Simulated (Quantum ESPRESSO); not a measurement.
# Convergence series on ZnCu (Pm-3m, 2 atoms in the cell)

```
CELL_PARAMETERS angstrom
      2.85630     0.00000     0.00000
      0.00000     2.85630     0.00000
      0.00000     0.00000     2.85630
ATOMIC_POSITIONS crystal
  Zn 0.50000 0.50000 0.50000
  Cu 0.00000 0.00000 0.00000
```

Computed with PBE, SSSP 1.1.2 efficiency (PBE) pseudopotentials (plane waves; Quantum ESPRESSO).

The starting cell comes from a database of computed structures (which also holds hypothetical and non-ambient phases and stackings), without a prior relaxation at this level. Its lattice was rescaled by a random factor within 2.5 % of one. Spin polarisation is off. In the base run, with a pressure of about 16 GPa the cell is away from its equilibrium volume at this level.

Held fixed: occupations = smearing; smearing = fd; degauss = 0.0073499 Ry; potentials = {Zn: Zn_pbe_v1.uspp.F.UPF, Cu: Cu_pbe_v1.2.uspp.F.UPF}; K_POINTS = automatic 11 11 11 0 0 0; conv_thr = 1e-11 Ry. Moved along with it: ecutrho.

ΔF is the free energy per atom less that of the last row (100 Ry).

The series runs over ecutwfc = 20 Ry; 25 Ry; 30 Ry; 35 Ry; 40 Ry; 45 Ry; 50 Ry; 57 Ry; 65 Ry; 75 Ry; 88 Ry; 100 Ry.

### Question
From which setting on does the pressure stay within 0.5 GPa of the last one?

### Answer
From ecutwfc = 88 Ry on; the one before it is off by 0.61 GPa. Only the last setting checks this, so the series should go further.

### Question
From which setting on does the energy stay within 5 meV/atom of the last one?

### Answer
From ecutwfc = 88 Ry on; the one before it is off by 10 meV/atom. Only the last setting checks this, so the series should go further.

```csv
ecutwfc,ΔF (meV/atom),pressure (GPa),plane waves,iterations,rough core time (s)
20 Ry,38595.6,-2450.07,251,13,9
25 Ry,6423.9,-522.95,341,17,20
30 Ry,911.3,-87.97,461,17,10
35 Ry,110.4,4.70,561,17,30
40 Ry,52.6,17.05,691,19,20
45 Ry,46.2,16.10,813,20,40
50 Ry,31.6,15.91,954,20,30
57 Ry,21.2,16.94,1189,18,40
65 Ry,19.3,16.89,1415,19,50
75 Ry,10.1,16.41,1759,19,60
88 Ry,1.33,17.00,2230,19,80
100 Ry,0.00,17.02,2674,19,90
```
